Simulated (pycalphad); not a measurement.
An equivalent pycalphad script:

```python
from pycalphad import Database, equilibrium, calculate, variables as v
import numpy as np
db = Database('COST507.tdb')
comps = ['MG', 'LI', 'AL', 'CU', 'VA']
phases = ['AL12MG17', 'AL2LI3', 'AL4LI9', 'ALCULI_R', 'ALCULI_T1', 'ALCULI_T2', 'ALCULI_TB', 'ALCU_DELTA', 'ALCU_EPSILON', 'ALCU_ETA', 'ALCU_PRIME', 'ALCU_THETA', 'ALCU_ZETA', 'ALLI', 'ALLIMG_TAU', 'ALMG_BETA', 'ALMG_EPS', 'ALMG_GAMMA', 'BCC_A2', 'CUMG2', 'FCC_A1', 'GAMMA_D83', 'GAMMA_H', 'HCP_A3', 'LAVES_C15', 'LAVES_C36', 'LIQUID', 'QPHASE', 'SPHASE', 'TAU', 'VPHASE']
eq = equilibrium(db, comps, phases, {v.X('LI'): 0.0877, v.X('AL'): 0.0204, v.X('CU'): 0.156, v.T: np.arange(1650, 349, -25), v.P: 101325, v.N: 1}, output=['HM', 'SM'])
```

Source of the numbers: pycalphad with the COST 507 light-alloy database (1999); pressure 1 atm. No gas phase is included, though pure Li and Mg would boil below 1377 °C. The data set is of 1999 and partly superseded. The system is extrapolated from its subsystems; higher-order compounds may be missing. Phase fractions are per mole of atoms. Kinetics are ignored, which matters at the lower temperatures.

Results at three of the temperatures:

```
T = 1300.00 K, P = 101325 Pa, N = 1 mol of atoms
G = -82258 J/mol, H = 34775 J/mol, S = 90.03 J/(mol K)  (SER reference)
chemical potentials (J/mol): Mg -75215, Li -93627, Al -116028, Cu -104672
phase             fraction      x(Mg)      x(Li)      x(Al)      x(Cu)
LIQUID              1.0000     0.7359     0.0877     0.0204     0.1560
```

```
T = 900.00 K, P = 101325 Pa, N = 1 mol of atoms
G = -48531 J/mol, H = 21573 J/mol, S = 77.89 J/(mol K)  (SER reference)
chemical potentials (J/mol): Mg -42866, Li -55959, Al -76864, Cu -67374
phase             fraction      x(Mg)      x(Li)      x(Al)      x(Cu)
LIQUID              1.0000     0.7359     0.0877     0.0204     0.1560
```

```
T = 725.00 K, P = 101325 Pa, N = 1 mol of atoms
G = -36106 J/mol, H = 6229 J/mol, S = 58.39 J/(mol K)  (SER reference)
chemical potentials (J/mol): Mg -30497, Li -43201, Al -66064, Cu -54658
phase             fraction      x(Mg)      x(Li)      x(Al)      x(Cu)
HCP_A3              0.5859     0.8492     0.1497    0.00064   0.000534
CUMG2               0.3001     0.6667       none       none     0.3333
LAVES_C15           0.1140     0.3360       none     0.1757     0.4883
```

Changes of the phase set, refined by bisection:

```
T (°C)                          phases above                          phases below
------  ------------------------------------  ------------------------------------
554.2                                 LIQUID                    LAVES_C15 + LIQUID
505.6                     LAVES_C15 + LIQUID           BCC_A2 + LAVES_C15 + LIQUID
504.8            BCC_A2 + LAVES_C15 + LIQUID  BCC_A2 + HCP_A3 + LAVES_C15 + LIQUID
498.6   BCC_A2 + HCP_A3 + LAVES_C15 + LIQUID   CUMG2 + HCP_A3 + LAVES_C15 + LIQUID
496.9    CUMG2 + HCP_A3 + LAVES_C15 + LIQUID            CUMG2 + HCP_A3 + LAVES_C15
```

Database names, with the compositions (at.%) that they take in these runs: LAVES_C15: Cu 46-49 Mg 33 Al 17-21; CUMG2: Mg 67 Cu 33. BCC_A2 is bcc; HCP_A3 is hcp. An entry "none" or "no" means that the model of the phase leaves that element out.
